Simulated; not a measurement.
SiRu: cubic, a = 4.8558 Å, b = 4.8558 Å, c = 4.8558 Å, α = 90.00°, β = 90.00°, γ = 90.00°.

Q: Give the spacings of the planes (223) and (312) and the angle between them.

A: d(223) = 1.178 Å, d(312) = 1.298 Å, angle between normals 24.8°; both lie in the zone [1 5 -4].

Q: Give the spacings of the planes (3 2 -2) and (-1 0 1) and the angle between them.

A: d(3 2 -2) = 1.178 Å, d(-1 0 1) = 3.434 Å, angle between normals 149.0°; both lie in the zone [2 -1 2].

Q: Give the spacings of the planes (302) and (103) and the angle between them.

A: d(302) = 1.347 Å, d(103) = 1.536 Å, angle between normals 37.9°; both lie in the zone [0 -1 0].

Cell and atoms are relaxed ones (r2SCAN, not spin-polarised, no dispersion term). These elements were put into this structure type; it need not be a real phase. (spglib and pymatgen; tolerance 0.01 Å.)
